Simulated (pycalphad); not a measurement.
# Effect of Cu content in Al-Li-Cu

All values are pycalphad results on the COST 507 light-alloy database (1999) (1 atm), not direct measurements. These are 1990s assessments: newer ones move some temperatures and phases. Amounts are mole fractions of atoms.

```csv
alloy,liquidus (°C),first solid,solidus (°C),phases at 352 °C
Al-7.233Li-3.003Cu (wt.%),(withheld),(withheld),566,(withheld)
Al-6.99Li-8.759Cu (wt.%),579,ALLI,566,"FCC_A1 0.46, ALCULI_T2 0.29, ALLI 0.24"
Al-6.875Li-11.47Cu (wt.%),579,ALLI,566,"FCC_A1 0.43, ALCULI_T2 0.39, ALLI 0.18"
```

Problem. Some entries are withheld; supply them.

Solution. 
- Al-7.233Li-3.003Cu (wt.%), liquidus (°C): 597
- Al-7.233Li-3.003Cu (wt.%), first solid: FCC_A1
- Al-7.233Li-3.003Cu (wt.%), phases at 352 °C: FCC_A1 0.53, ALLI 0.37, ALCULI_T2 0.10

Database names, with the compositions (at.%) that they take in these runs: ALLI: Al 53 Li 46; ALCULI_T2: Al 57 Li 32 Cu 11. FCC_A1 is fcc.
